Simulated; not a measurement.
# Stack of Hf2NOF MXene under Ta2NO2 MXene, shifted by two thirds of the diagonal in a perpendicular field

Aim: how the stack of Hf2NOF MXene under Ta2NO2 MXene, shifted by two thirds of the diagonal screens a field along its normal, and what the field does to its bands. A positive field points along +c.

Method: plane-wave DFT, LDA, built-in PAW.

## (1) The structure

The cell holds 10 atoms: 1 F, 2 Hf, 2 N, 3 O and 2 Ta. Cell: a = 3.186 Å, b = 3.186 Å, c = 56.376 Å, α = 90.0°, β = 90.0°, γ = 120.0°. Regions: layer 1: Hf2NOF MXene, 5 atoms (1 F, 2 Hf, 1 N and 1 O); layer 2: Ta2NO2 MXene, 5 atoms (2 O, 2 Ta and 1 N). Vacuum lies along c.

Coordinates:

```cif
data_structure
_symmetry_space_group_name_H-M 'P 1'
_symmetry_Int_Tables_number 1
_cell_length_a 3.1860
_cell_length_b 3.1860
_cell_length_c 56.3760
_cell_angle_alpha 90.000
_cell_angle_beta 90.000
_cell_angle_gamma 120.000
_cell_volume 495.60
loop_
_atom_site_label
_atom_site_type_symbol
_atom_site_fract_x
_atom_site_fract_y
_atom_site_fract_z
_atom_site_occupancy
F1 F 0.33333 0.66667 0.38758 1
Hf2 Hf 0.66667 0.33333 0.40660 1
N3 N 0.00000 0.00000 0.42912 1
Hf4 Hf 0.33333 0.66667 0.45164 1
O5 O 0.66667 0.33333 0.47368 1
O6 O 0.00000 0.00000 0.52512 1
Ta7 Ta 0.33333 0.66667 0.54669 1
N8 N 0.66667 0.33333 0.56877 1
Ta9 Ta 0.00000 0.00000 0.59085 1
O10 O 0.33333 0.66667 0.61242 1
```

## (2) Relaxation

The starting cell is a guess, so the in-plane lattice and the atoms are relaxed first, with the slab cut off from its images along the normal.

input.yaml reads:

```yaml
crystal:
  lattice:
    - [3.18604, 0.0, 0.0]
    - [-1.59302, 2.7591915775, 0.0]
    - [0.0, 0.0, 56.3760298712]
  atoms:
    - { symbol: F, position: [0.3333333333, 0.6666666667, 0.3875760682] }
    - { symbol: Hf, position: [0.6666666667, 0.3333333333, 0.4066001109] }
    - { symbol: "N", position: [0.0, 0.0, 0.4291192521] }
    - { symbol: Hf, position: [0.3333333333, 0.6666666667, 0.4516383934] }
    - { symbol: O, position: [0.6666666667, 0.3333333333, 0.4736825413] }
    - { symbol: O, position: [0.0, 0.0, 0.5251228433] }
    - { symbol: Ta, position: [0.3333333333, 0.6666666667, 0.5466946206], spin: 1.0 }
    - { symbol: "N", position: [0.6666666667, 0.3333333333, 0.5687733875] }
    - { symbol: Ta, position: [0.0, 0.0, 0.5908521544], spin: 1.0 }
    - { symbol: O, position: [0.3333333333, 0.6666666667, 0.6124239318] }
  periodic: [true, true, false]
magnetization:
  spin_polarized: true
kpoints:
  mp_grid: { grid: [12, 12, 1] }
hamiltonian:
  xc: lda
scf:
  occupations: { method: fermi_dirac, width: 0.05 }
  convergence: { dr2_threshold: 1.0e-09 }
relax:
  f_tol: 0.004
  max_steps: 90
  cell: {}
output:
  write_potential: true
  write_density: true
  volumetric_format: npy
```

Command:

```
dft run input.yaml --threads 4 --pin off --max-ram 12288MiB --backend cpu --events-out ev --progress --plain --runs-dir out
```

Numbers of over 12 decimals in the logs are rounded to 6 here.

The program printed:

```text
Warning: relax.cell: scf.convergence.dr2_threshold = 1e-9 eV is looser than the 1.94475975689e-10 eV advised for a relaxation that steers and ends on the stress (1e-10 eV for each atom of the cell: 10, times the square of relax.cell.stress_2d_tol = 0.05 N/m over 22.7 Å (the atoms' height at the walk's start and 5 Å past either face), 2.205e-2 GPa, over a crystal's default 0.05). What an SCF threshold leaves in a stress goes as its square root, and in the free energy as the threshold itself, and one threshold admits the most on a small cell: [figures from the program's tests cut] Set scf.convergence.dr2_threshold to 1.94475975689e-10 eV or tighter. [rest of the remark cut]
Engine: dft, x86_64-unknown-linux-gnu
Pseudopotentials: kind: paw
Pseudopotential: F, paw, valence charge 7, recommended cutoff 420 eV (normal), F.paw
Pseudopotential: Hf, paw, valence charge 26, recommended cutoff 420 eV (normal), Hf.paw
Pseudopotential: N, paw, valence charge 5, recommended cutoff 420 eV (normal), N.paw
Pseudopotential: O, paw, valence charge 6, recommended cutoff 420 eV (normal), O.paw
Pseudopotential: Ta, paw, valence charge 13, recommended cutoff 420 eV (normal), Ta.paw
Functional definition: SPW92
  exchange = slater_x
  correlation = pw_c
Crystal: 10 atoms, lattice volume = 495.596 Å³
Basis set: ecut = 420 eV, 9765 PW (Γ)
Bands: 69, of which v1, the nominal top of the filled ones, is band 57 counted from 1 (56 counted from 0)
Symmetry: 6 space group operations
Space group: P3m1 (ITA 156), of the structure as read, at distance tolerance 7.9e-5 Å
Magnetic group: BNS 156.49 (UNI 1279), of the structure as read, at distance tolerance 7.9e-5 Å
k-points: 19 of 144 (time reversal used)
Non-local potential: F, projectors of the file, l = 0: 2, l = 1: 2, l = 2: 1
Non-local potential: Hf, projectors of the file, l = 0: 3, l = 1: 2, l = 2: 2, l = 3: 3
Non-local potential: N, projectors of the file, l = 0: 2, l = 1: 2, l = 2: 1
Non-local potential: O, projectors of the file, l = 0: 2, l = 1: 2, l = 2: 1
Non-local potential: Ta, projectors of the file, l = 0: 3, l = 1: 2, l = 2: 2, l = 3: 1
PAW form: soft (Blöchl's): semilocal exchange-correlation on the pseudo side does not see the compensation charge
PAW frozen core: F, regenerated for the run's functional, and the local potential with it (the file was generated under x = pbe(κ = 0.804, μ = 0.219515), c = pbe(β = 0.066725))
PAW frozen core: Hf, regenerated for the run's functional, and the local potential with it (the file was generated under x = pbe(κ = 0.804, μ = 0.219515), c = pbe(β = 0.066725))
PAW frozen core: N, regenerated for the run's functional, and the local potential with it (the file was generated under x = pbe(κ = 0.804, μ = 0.219515), c = pbe(β = 0.066725))
PAW frozen core: O, regenerated for the run's functional, and the local potential with it (the file was generated under x = pbe(κ = 0.804, μ = 0.219515), c = pbe(β = 0.066725))
PAW frozen core: Ta, regenerated for the run's functional, and the local potential with it (the file was generated under x = pbe(κ = 0.804, μ = 0.219515), c = pbe(β = 0.066725))
PAW one-centre angular grid: F, 110 points (default); XC on 64 Gauss nodes
PAW one-centre angular grid: Hf, 590 points (default); XC on 64 Gauss nodes
PAW one-centre angular grid: N, 110 points (default); XC on 64 Gauss nodes
PAW one-centre angular grid: O, 110 points (default); XC on 64 Gauss nodes
PAW one-centre angular grid: Ta, 590 points (default); XC on 64 Gauss nodes
Starting moments: Σ|m| = 2 μB on 2 of 10 sites
Initial wavefunctions: pseudopotential atomic-orbital guess
Functional: x = slater, c = lda
SCF iter   1: F=—  HF=-53544.809272 eV  |F-HF|=—  |Δ(HF+E_count)|=         —  Δρ=3.67e-2 (↑3.67e-2 ↓3.49e-2)  dr2=4.22e1  dr2_m=1.65e-1  M=0.540 μB ∫|m|=0.671 μB  β_m=0.30  ethr=3.10e-3  ⟨swp⟩=11.5  Hψ=16451  notcnv=0  defer=14
Mixer restart at iter 1: flushing history
preconditioner: auto → LDOS  [metal: Δε(μ)=0.035 eV  Ē_g=13.071 eV  σ=0.050 eV  W_gap=0.17  n_scr=38 (ndim 8)  ℏωp=15.0 eV  f_vac=0.725  D(μ)=2.42/eV (n_scr^D=16)]
spin=Collinear: LDOS preconditioning applied to the charge; magnetization (m = ρ↑ − ρ↓) channel mixes plain (no charge-response kernel on spin).
SCF iter   2: F=—  HF=-53537.582298 eV  |F-HF|=—  |Δ(HF+E_count)|=    7.23e0  Δρ=1.66e-2 (↑1.66e-2 ↓1.43e-2)  dr2=7.42e0  dr2_m=9.92e-2  M=0.401 μB ∫|m|=0.544 μB  β_m=0.40  ethr=3.10e-3  ⟨swp⟩=5.2  Hψ=6511  notcnv=0  defer=142
SCF iter   3: F=—  HF=-53536.187410 eV  |F-HF|=—  |Δ(HF+E_count)|=    1.39e0  Δρ=7.08e-3 (↑7.08e-3 ↓5.87e-3)  dr2=1.51e0  dr2_m=3.53e-2  M=0.217 μB ∫|m|=0.351 μB  β_m=0.54  ethr=3.10e-3  ⟨swp⟩=5.7  Hψ=6604  notcnv=0  defer=155
SCF iter   4: F=—  HF=-53536.175480 eV  |F-HF|=—  |Δ(HF+E_count)|=   1.19e-2  Δρ=3.55e-3 (↑3.55e-3 ↓2.75e-3)  dr2=1.58e-1  dr2_m=1.34e-2  M=0.132 μB ∫|m|=0.236 μB  β_m=0.75  ethr=1.33e-3  ⟨swp⟩=3.9  Hψ=4181  notcnv=0  defer=141
SCF iter   5: F=—  HF=-53536.226900 eV  |F-HF|=—  |Δ(HF+E_count)|=         —  Δρ=1.87e-3 (↑1.87e-3 ↓1.38e-3)  dr2=1.39e-1  dr2_m=3.61e-3  M=0.012 μB ∫|m|=0.049 μB  β_m=0.75  ethr=1.39e-4  ⟨swp⟩=4.7  Hψ=6370  notcnv=0  defer=144
SCF iter   6: F=—  HF=-53536.221693 eV  |F-HF|=—  |Δ(HF+E_count)|=   5.21e-3  Δρ=1.08e-3 (↑9.99e-4 ↓1.08e-3)  dr2=2.36e-2  dr2_m=2.48e-4  M=0.002 μB ∫|m|=0.018 μB  β_m=0.61  ethr=1.23e-4  ⟨swp⟩=4.4  Hψ=5223  notcnv=0  defer=136
SCF iter   7: F=—  HF=-53536.218022 eV  |F-HF|=—  |Δ(HF+E_count)|=   3.67e-3  Δρ=2.88e-4 (↑1.40e-4 ↓2.88e-4)  dr2=2.57e-3  dr2_m=1.31e-4  M=0.001 μB ∫|m|=0.013 μB  β_m=0.64  ethr=2.09e-5  ⟨swp⟩=3.8  Hψ=5836  notcnv=0  defer=134
SCF iter   8: F=—  HF=-53536.217952 eV  |F-HF|=—  |Δ(HF+E_count)|=   6.97e-5  Δρ=8.69e-5 (↑8.69e-5 ↓8.03e-5)  dr2=2.12e-4  dr2_m=2.79e-5  M=0.000 μB ∫|m|=0.006 μB  β_m=0.75  ethr=2.28e-6  ⟨swp⟩=3.0  Hψ=4737  notcnv=0  defer=132
SCF iter   9: F=—  HF=-53536.217976 eV  |F-HF|=—  |Δ(HF+E_count)|=   2.43e-5  Δρ=2.55e-5 (↑2.55e-5 ↓2.50e-5)  dr2=3.33e-5  dr2_m=1.78e-6  M=-0.000 μB ∫|m|=0.001 μB  β_m=0.72  ethr=1.88e-7  ⟨swp⟩=3.7  Hψ=5680  notcnv=0  defer=126
SCF iter  10: F=—  HF=-53536.217976 eV  |F-HF|=—  |Δ(HF+E_count)|=   3.14e-8  Δρ=1.21e-5 (↑1.21e-5 ↓8.12e-6)  dr2=1.28e-5  dr2_m=2.76e-7  M=-0.000 μB ∫|m|=0.001 μB  β_m=0.70  ethr=2.94e-8  ⟨swp⟩=3.2  Hψ=5224  notcnv=0  defer=122
SCF iter  11: F=—  HF=-53536.217976 eV  |F-HF|=—  |Δ(HF+E_count)|=   9.23e-8  Δρ=4.12e-6 (↑3.99e-6 ↓4.12e-6)  dr2=4.60e-7  dr2_m=2.65e-8  M=-0.000 μB ∫|m|=0.000 μB  β_m=0.66  ethr=1.13e-8  ⟨swp⟩=2.6  Hψ=3698  notcnv=0  defer=122
[...]
iter 1 solved again at ethr=7.84e-7 eV; its pass at ethr=3.10e-3 eV (dr2=8.86e-4 eV) is discarded
SCF iter   1: F=—  HF=-53538.272595 eV  |F-HF|=—  |Δ(HF+E_count)|=         —  Δρ=4.29e-6 (↑4.29e-6 ↓4.29e-6)  dr2=1.51e-7  dr2_m=4.81e-12  M=0.000 μB ∫|m|=0.000 μB  β_m=0.65  ethr=7.84e-7  ⟨swp⟩=6.9  Hψ=30240  notcnv=0
eigensolver tolerance schedule: the retry pair's looser diagonalisation over-reported the residual by 5861.47 of it (diagonalisation noise at an unbounded share of the residual, at the tolerance the schedule requests for it); recorded, not acted on — ethr = c·dr2/N_el stays at c = 1.0e-1
preconditioner: auto → LDOS  [metal: Δε(μ)=0.019 eV  Ē_g=15.711 eV  σ=0.050 eV  W_gap=0.10  n_scr=36 (ndim 8)  ℏωp=16.5 eV  f_vac=0.747  D(μ)=2.93/eV (n_scr^D=18)]
spin=Collinear: LDOS preconditioning applied to the charge; magnetization (m = ρ↑ − ρ↓) channel mixes plain (no charge-response kernel on spin).
SCF iter   2: F=—  HF=-53538.272617 eV  |F-HF|=—  |Δ(HF+E_count)|=   2.14e-5  Δρ=2.52e-6 (↑2.52e-6 ↓2.52e-6)  dr2=1.29e-7  dr2_m=1.10e-12  M=0.000 μB ∫|m|=0.000 μB  β_m=0.37  ethr=1.34e-10  ⟨swp⟩=7.1  Hψ=13206  notcnv=0
SCF iter   3: F=—  HF=-53538.272617 eV  |F-HF|=—  |Δ(HF+E_count)|=   2.09e-8  Δρ=1.69e-6 (↑1.69e-6 ↓1.69e-6)  dr2=2.94e-8  dr2_m=1.09e-12  M=0.000 μB ∫|m|=0.000 μB  β_m=0.69  ethr=1.14e-10  ⟨swp⟩=3.1  Hψ=5272  notcnv=0
SCF iter   4: F=—  HF=-53538.272617 eV  |F-HF|=—  |Δ(HF+E_count)|=   2.63e-9  Δρ=6.78e-7 (↑6.78e-7 ↓6.77e-7)  dr2=7.07e-9  dr2_m=1.35e-13  M=0.000 μB ∫|m|=0.000 μB  β_m=0.57  ethr=2.60e-11  ⟨swp⟩=3.3  Hψ=6646  notcnv=0
SCF iter   5: F=—  HF=-53538.272617 eV  |F-HF|=—  |Δ(HF+E_count)|=   1.58e-9  Δρ=3.63e-7 (↑3.62e-7 ↓3.63e-7)  dr2=1.91e-9  dr2_m=4.22e-14  M=0.000 μB ∫|m|=0.000 μB  β_m=0.57  ethr=6.25e-12  ⟨swp⟩=3.2  Hψ=6089  notcnv=0
SCF iter   6: F=-53538.272617 eV  HF=-53538.272617 eV  |F-HF|=6.91e-10  |Δ(HF+E_count)|=  9.60e-10  Δρ=2.16e-7 (↑2.16e-7 ↓2.16e-7)  dr2=6.72e-10  dr2_m=1.94e-14  M=0.000 μB ∫|m|=0.000 μB  ethr=1.00e-12  ⟨swp⟩=18.3  Hψ=23253  notcnv=0
the starting moments were not kept: the SCF closed with an absolute magnetisation of 9.9e-8 μB, where they sum to 2 μB in size (2 sites). That is at most 0.1 of that sum. Measured as dr2_m measures the in/out step, that magnetisation stands 2.8e-15 eV from none, at or under the dr2_threshold of 1.0e-9 eV: it is no larger than a step whose dr2_m would equal this threshold.
SCF 12 converged in 6 iterations: F = -53538.272617 eV  dr2 = 6.72e-10
relax step  12: F+E_penalty+E_count = -53538.27261652 eV  Δ(F+E_penalty+E_count) = +9.029e-4 eV  max|allowed force component| = 6.404e-4 eV/Å  Δτ_max = 0.0000 Å  P = -0.013 N/m  Ω = 472.328 Å³  fix = [c, alpha, beta]  reactions: c -0.000 N/m  stress off target by 1.26e-2 N/m on what of the cell is left free  SCF on the basis re-selected at this cell (its energy is not comparable with the rows above)  (6 SCF iters)
basis re-selected at this cell: Δ(F+E_penalty+E_count) = +9.029e-4 eV, ΔP = -0.012 N/m vs the last step (what re-selecting the basis moved, of the pressure what is left beyond the Pulay correction that the steps carried, after the strain that the cell walked since its last selection, with what the two solves' SCF thresholds leave and, on support functions, any second-order correction that the steps lacked; it is no m [...]
WARN: The output density's exchange-correlation potential varies sharply where the density is thin. Do not read a vacuum level from v_tot or v_xc, or from such a field of the output density. On a cell that repeats whose density bears no net charge and no dipole along the vacuum's axis use v_es (v_loc + v_h of the components); under efield.dipole_correction with no amplitude use v_es + v_field, which holds any externa [...]
SCF converged after 6 iterations
Magnetization: 0.0000 μB (56.5000 up, 56.5000 down)
Absolute magnetization: 0.0000 μB (∫|ρ↑−ρ↓|, with the PAW one-centre terms)
Spin contamination: 0.0000 ħ² per cell (⟨S²⟩ above its minimum at these occupations)
Per-site moments (μB) at R_I (Å): [(4.843405425060103e-10, 0.928470), (-5.646106449862708e-10, 0.903988), (2.842417593746773e-9, 0.903988), (1.5465317776085709e-10, 0.848856), (-2.0149765661987227e-9, 0.848856), (-5.7880764738733645e-9, 0.858274), (5.36331899486427e-9, 0.858274), (-1.6723252109931245e-9, 0.884180), (-7.130474980989e-9, 0.858175), (3.081190967561693e-8, 0.858175)]
Free energy (F): -53538.272617 eV
Harris-Foulkes:  -53538.272617 eV  (|F-HF|=6.91e-10)
Internal energy: -53538.249432 eV  (E = F + TS)
E sigma→0 (E₀):  -53538.261024 eV
Entropy (-TS):   -0.023184 eV (-2.318 meV/atom)
Fermi energy:    -4.609099 eV
--- Per-component energies (eV) ---
  E_band       = -2684.905350
  E_kinetic    = 2585.362299
  E_local      = -1362942.300688  (includes V_loc(G=0)·N_el)
  E_nonlocal   = -2103.403924
  E_hartree    = 679440.974115
  E_xc         = -1448.251303
  E_vxc        = -1480.720193  (∫ρ·V_xc dr)
  E_paw        = -30536.118532  (= ΣΔE_a)
  E_vpaw       = 2374.194515  (= ΣTr[D̂ρ^β])
  E_aug_tail   = 0.010061  (compensation charges beyond the density's cutoff)
  E_ewald      = 661459.482144
  E_core_change = 5.996395  (= ΣΔE_core)
  E_smearing   = -0.023184  (= −TS)
  E_closure    = 0.000000  (closes the sum)
  Σ components = -53538.272617   (vs F -53538.272617, Δ=0.00e0)
--- Forces (eV/Å), atoms counted from 1 ---
  atom   1  F      0.00000000     0.00000000     0.00000910
  atom   2  Hf     0.00000000    -0.00000000     0.00010424
  atom   3  N     -0.00000000     0.00000000     0.00022925
  atom   4  Hf     0.00000000    -0.00000000     0.00066075
  atom   5  O      0.00000000    -0.00000000    -0.00038961
  atom   6  O      0.00000000     0.00000000     0.00026983
  atom   7  Ta     0.00000000     0.00000000    -0.00055104
  atom   8  N      0.00000000    -0.00000000     0.00001485
  atom   9  Ta    -0.00000000    -0.00000000     0.00038839
  atom  10  O      0.00000000    -0.00000000    -0.00053217
  max |Σ_I F_I| component: 2.04e-4 eV/Å
--- 2D stress c σ (N/m, compression-positive) ---
       -0.012554      -0.000000      -0.000000
       -0.000000      -0.012554      -0.000000
       -0.000000      -0.000000      -0.000000
  P = ½ c Tr σ = -0.0126 N/m
--- Band table (eV; the first three rows and the last of 38) ---
  k-point 0 ↑: bands = [... 53 lower, -8.5091, -5.9786, -5.9786, -4.9338, -4.3814, -4.1155, -4.1155, -3.4785, ... 8 higher]
  k-point 1 ↑: bands = [... 53 lower, -8.3876, -5.9204, -5.6627, -4.9363, -4.6196, -4.1160, -3.9588, -3.2393, ... 8 higher]
  k-point 2 ↑: bands = [... 53 lower, -8.3624, -6.1730, -5.1903, -5.0313, -4.6004, -4.0412, -3.4831, -2.8494, ... 8 higher]
  k-point 18 ↓: bands = [... 53 lower, -9.0509, -4.5944, -4.5906, -4.5800, -4.0565, -3.7242, -2.7920, -2.0290, ... 8 higher]
  the weakly bound empty levels are not read free of the cell's end (no_gap_told)
--- Relaxed structure (10 steps of the walk, 10 accepted, 2 SCFs on fresh bases) ---
  F+E_penalty+E_count = -53538.27261652 eV   max|allowed force component| = 6.404e-4 eV/Å   (the final SCF, on the basis selected at the relaxed cell)
  cell:  # Å, volume = 472.3280 Å³
    - [3.110350, -5.602172199327242e-18, 0]
    - [-1.555175, 2.693642, 0]
    - [0, 0, 56.3760298712]
  atoms:
    - { symbol: F, position: [0.333333, 0.666667, 0.391019] }
    - { symbol: Hf, position: [0.666667, 0.333333, 0.415090] }
    - { symbol: N, position: [-2.2204460492583097e-17, -2.7755575615628498e-17, 0.437371] }
    - { symbol: Hf, position: [0.333333, 0.666667, 0.460252] }
    - { symbol: O, position: [0.666667, 0.333333, 0.478078] }
    - { symbol: O, position: [-2.2204460492583904e-17, -2.7755575615628818e-17, 0.522727] }
    - { symbol: Ta, position: [0.333333, 0.666667, 0.541368] }
    - { symbol: N, position: [0.666667, 0.333333, 0.562142] }
    - { symbol: Ta, position: [-2.220446049258394e-17, -2.775557561562888e-17, 0.582901] }
    - { symbol: O, position: [0.333333, 0.666667, 0.601534] }
```

Wall time 6.8 min (4 threads of Intel Xeon Platinum 8488C (Sapphire Rapids), shared host); peak memory 1.7 GiB.

The steps of the relaxation:

```csv
step,energy less that of the first step (eV),largest force component (eV/Å),volume (Å³)
1,0.0000,3.7493,495.60
2,-1.9046,0.7775,482.10
3,-2.0391,0.3965,469.37
4,-2.0608,0.1585,472.66
5,-2.0618,0.1377,472.65
6,-2.0757,0.1253,472.58
7,-2.0767,0.0262,472.82
8,-2.0764,0.0026,473.10
9*,-2.0543,0.0030,473.10
10,-2.0556,0.0083,472.28
11,-2.0555,0.0006,472.33
12*,-2.0546,0.0006,472.33
```

Relaxation steps marked * repeat the geometry before them on a plane-wave basis chosen anew for their cell, so energy and pressure can jump there.

The run keeps the 6 symmetry operations that it works with, so distortions that break them were not tested.

| cell as run | before | after | change |
| --- | --- | --- | --- |
| a (Å) | 3.186 | 3.110 | -2.4 % |
| b (Å) | 3.186 | 3.110 | -2.4 % |

The atoms that moved most (Å, along periodic axes as changes of fractional coordinates times the final cell, across vacuum about the mean position):

```csv
atom,dx,dy,dz,length
O10,0.000,0.000,-0.614,0.614
Hf4,0.000,0.000,0.486,0.486
Hf2,0.000,0.000,0.479,0.479
N3,0.000,0.000,0.465,0.465
Ta9,0.000,0.000,-0.448,0.448
N8,0.000,0.000,-0.374,0.374
Ta7,0.000,0.000,-0.300,0.300
O5,0.000,0.000,0.248,0.248
```

This step gave:

| Quantity | Value |
| --- | --- |
| energy at zero smearing | -53538.2610 eV |

The lattice constant a goes from 3.186 to 3.110 Å.

(Continued in part 2 of 4.)

[Logs are printed without paths, hosts, clocks, repeated set-up lines and the standing remarks that a program may print on its own settings, such as how far it seeks lower states.]

[Hosts, paths, dates, database ids (printed as entryN), source tags and the programs' standing remarks are cut or masked in the printed files.]

[Maps of the electrostatic potential energy from the program leave out the sawtooth potential of an applied field or a dipole correction, so their vacuum need not be flat; planar profiles and work functions include it.]
